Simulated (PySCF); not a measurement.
C$_{2}$H$_{6}$As (SMILES C[As]C), doublet, geometry from GFN2-xTB; PBE0/6-31G*, C-PCM(2-propanol) (PySCF).

PySCF was given this input:
```python
from pyscf import gto, scf, dft, solvent

mol = gto.Mole()
mol.atom = '''
    C     1.422297   -0.263667    0.852385
    As    0.020967    0.119850   -0.485663
    C    -1.491847   -0.133885    0.758601
    H     1.302595   -1.268140    1.257220
    H     2.412936   -0.189888    0.409550
    H     1.365043    0.440782    1.681637
    H    -1.488044   -1.143858    1.167411
    H    -2.441553    0.026308    0.253322
    H    -1.425595    0.565064    1.591828
'''
mol.basis = '6-31g*'
mol.charge = 0
mol.spin = 1
mol.verbose = 4
mol.build()

mf = dft.UKS(mol)
mf.xc = 'pbe0'
mf = mf.PCM()
mf.with_solvent.method = 'C-PCM'
mf.with_solvent.eps = 19.264
mf.kernel()
```

What the program printed (banner, timings and long lists left out):

```
PySCF version 2.14.0

[INPUT] verbose = 4
[INPUT] num. atoms = 9
[INPUT] num. electrons = 51
[INPUT] charge = 0
[INPUT] spin (= nelec alpha-beta = 2S) = 1
[INPUT] symmetry False subgroup None
[INPUT] Mole.unit = angstrom
[INPUT] Symbol           X                Y                Z      unit          X                Y                Z       unit  Magmom
[INPUT]  1 C      1.422297000000  -0.263667000000   0.852385000000 AA    2.687751797791  -0.498258418086   1.610774202687 Bohr   0.0
[INPUT]  2 As     0.020967000000   0.119850000000  -0.485663000000 AA    0.039621887654   0.226483676029  -0.917770058835 Bohr   0.0
[INPUT]  3 C     -1.491847000000  -0.133885000000   0.758601000000 AA   -2.819182249754  -0.253005982187   1.433548127821 Bohr   0.0
[INPUT]  4 H      1.302595000000  -1.268140000000   1.257220000000 AA    2.461547801228  -2.396437287606   2.375801478326 Bohr   0.0
[INPUT]  5 H      2.412936000000  -0.189888000000   0.409550000000 AA    4.559788196104  -0.358836314341   0.773937334316 Bohr   0.0
[INPUT]  6 H      1.365043000000   0.440782000000   1.681637000000 AA    2.579557418255   0.832957260638   3.177833370935 Bohr   0.0
[INPUT]  7 H     -1.488044000000  -1.143858000000   1.167411000000 AA   -2.811995621302  -2.161578345393   2.206087064805 Bohr   0.0
[INPUT]  8 H     -2.441553000000   0.026308000000   0.253322000000 AA   -4.613866488610   0.049714914885   0.478709201327 Bohr   0.0
[INPUT]  9 H     -1.425595000000   0.565064000000   1.591828000000 AA   -2.693984114549   1.067816202851   3.008118957414 Bohr   0.0

nuclear repulsion = 179.76937216824
number of shells = 36
number of NR pGTOs = 173
number of NR cGTOs = 72
basis = 6-31g*
ecp = {}

******** <class 'pyscf.solvent._attach_solvent.PCMUKS'> ********
method = PCMUKS
initial guess = minao
damping factor = 0
level_shift factor = 0
DIIS = <class 'pyscf.scf.diis.CDIIS'>
diis_start_cycle = 1
diis_space = 8
diis_damp = 0
SCF conv_tol = 1e-09
SCF conv_tol_grad = None
SCF max_cycles = 50
direct_scf = True
direct_scf_tol = 1e-13
number electrons alpha = 26  beta = 25
XC library pyscf.dft.libxc version 7.1.2
    S. Lehtola, C. Steigemann, M. J. T. Oliveira, and M. A. L. Marques,  SoftwareX 7, 1–5 (2018)
XC functionals = pbe0
    C. Adamo and V. Barone,  J. Chem. Phys. 110, 6158 (1999)
    M. Ernzerhof and G. E. Scuseria,  J. Chem. Phys. 110, 5029 (1999)
radial grids:
    Treutler-Ahlrichs [JCP 102, 346 (1995); DOI:10.1063/1.469408] (M4) radial grids

becke partition: Becke, JCP 88, 2547 (1988); DOI:10.1063/1.454033
pruning grids: <function nwchem_prune>
grids dens level: 3
symmetrized grids: False
atomic radii adjust function: <function treutler_atomic_radii_adjust>
small_rho_cutoff = 0
******** <class 'pyscf.solvent.pcm.PCM'> (In testing) ********

WARN: PCM is an experimental feature. It is still in testing.
Features and APIs may be changed in the future.

lebedev_order = 29 (302 grids per sphere)
eps = 19.264
frozen = False
Set gradient conv threshold to 3.16228e-05
tot grids = 107512
PCM E_diel = -0.000447417343223538
Solvent Energy = -0.000447417343223538
init E= -2314.2009365306

PCM E_diel = -0.00275421508552027
Solvent Energy = -0.00275421508552027
cycle= 1 E= -2314.97576801792  delta_E= -0.775  |g|= 0.265  |ddm|= 1.87
PCM E_diel = -0.00490761869090438
Solvent Energy = -0.00490761869090438
cycle= 2 E= -2314.96674024989  delta_E= 0.00903  |g|= 0.294  |ddm|= 0.457
PCM E_diel = -0.00265882292456993
Solvent Energy = -0.00265882292456993
cycle= 3 E= -2315.0091028494  delta_E= -0.0424  |g|= 0.0181  |ddm|= 0.249
PCM E_diel = -0.00299521681439352
Solvent Energy = -0.00299521681439352
cycle= 4 E= -2315.00934614242  delta_E= -0.000243  |g|= 0.0045  |ddm|= 0.0395
PCM E_diel = -0.00293613292081642
Solvent Energy = -0.00293613292081642
cycle= 5 E= -2315.00936405787  delta_E= -1.79e-05  |g|= 0.00229  |ddm|= 0.011
PCM E_diel = -0.0029364478617474
Solvent Energy = -0.0029364478617474
cycle= 6 E= -2315.00936617333  delta_E= -2.12e-06  |g|= 0.000504  |ddm|= 0.0025
PCM E_diel = -0.00293603918247177
Solvent Energy = -0.00293603918247177
cycle= 7 E= -2315.00936647637  delta_E= -3.03e-07  |g|= 0.000153  |ddm|= 0.00118
PCM E_diel = -0.0029360896464728
Solvent Energy = -0.0029360896464728
cycle= 8 E= -2315.00936651288  delta_E= -3.65e-08  |g|= 4.61e-05  |ddm|= 0.000393
PCM E_diel = -0.00293586882788289
Solvent Energy = -0.00293586882788289
cycle= 9 E= -2315.00936651771  delta_E= -4.83e-09  |g|= 1.03e-05  |ddm|= 0.000182
PCM E_diel = -0.00293588952752196
Solvent Energy = -0.00293588952752196
cycle= 10 E= -2315.00936651789  delta_E= -1.77e-10  |g|= 2.91e-06  |ddm|= 3.47e-05
PCM E_diel = -0.0029359134609808
Solvent Energy = -0.0029359134609808
Extra cycle  E= -2315.00936651789  delta_E= -7.28e-12  |g|= 1.67e-06  |ddm|= 7.11e-06
converged SCF energy = -2315.00936651789  <S^2> = 0.75416324  2S+1 = 2.0041589
```
